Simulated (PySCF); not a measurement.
C2H2, SMILES [C]=C (connectivity only; charge and spin as stated), neutral, multiplicity 1.

Coordinates come from a PBE0-D3(BJ)/def2-TZVPD optimisation. The isomer is the one that the SMILES or the coordinates give; other isomers of the formula were not compared.

Method: M06-2X/def2-TZVPD (PySCF).

Gas-phase values at a fixed geometry.

Computed frontier levels, gap, dipole moment and polarisability:
* **highest occupied level**: -9.88 eV
* **lowest empty level**: -1.58 eV
* **orbital gap**: 8.30 eV
* **dipole moment**: 2.42 D
* **quadrupole, principal values (traceless, Buckingham form, about the centre of nuclear charge)**: -2.04, -1.76, 3.80 D·Å
* **mean static polarisability**: 24.0 bohr³ (3.55 Å³)
* **polarisability, principal values**: 20.3, 21.9, 29.7 bohr³
